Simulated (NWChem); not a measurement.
```csv
,SMILES,formula,geometry optimised at
A,CB(F)OC#N,C2H3BFNO,PBE0/def2-SVP
B,C[SiH](C)F,C2H7FSi,PBE0/def2-SVP
C,C[C@@H](F)[SiH3],C2H7FSi,PBE0/def2-SVP
D,B1(CN=CO1)F,C2H3BFNO,PBE0/def2-SVP
```

Rank by dipole moment, lowest first, as NWChem gives it at PBE/def2-TZVP. Flexible species stand in one conformer each, which need not be the lowest.

D (0.15 D), C (1.56 D), B (1.87 D), A (4.63 D)
